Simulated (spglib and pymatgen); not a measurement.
Lu5Ni2Sb structure problem

Space group I4/mcm (No. 140); a = b = 7.380 Å, c = 13.149 Å, α = β = γ = 90.00°

| atom | site | symmetry | x | y | z |
|---|---|---|---|---|---|
| Lu | 4c | 4/m.. | 0.0000 | 0.0000 | 0.0000 |
| Lu | 16l | ..m | 0.3437 | 0.1563 | 0.1361 |
| Ni | 8h | m.2m | 0.1322 | 0.3678 | 0.0000 |
| Sb | 4a | 422 | 0.0000 | 0.0000 | 0.2500 |

Task: List the spots of the zero-order Laue zone for the beam along [010].

Result: one of each Friedel pair, out to 0.71 1/Å (kinematic intensities, thin crystal, no double diffraction; above 0.5 % of the strongest):

```csv
hkl,g (1/Å),d (Å),I (%)
002,0.152,6.574,5.3
200,0.271,3.690,0.7
004,0.304,3.287,5.2
204,0.407,2.455,52
2 0 -4,0.407,2.455,52
006,0.456,2.192,31
206,0.531,1.884,1.2
2 0 -6,0.531,1.884,1.2
400,0.542,1.845,12
402,0.563,1.776,0.8
4 0 -2,0.563,1.776,0.8
008,0.608,1.644,100
404,0.622,1.609,30
4 0 -4,0.622,1.609,30
406,0.709,1.411,7.8
4 0 -6,0.709,1.411,7.8
```

The structure is the DFT-relaxed one (GGA, GGA+U or r2SCAN) of Materials Project entry mp-1210754. Analysis: spglib and pymatgen, 0.01 Å.
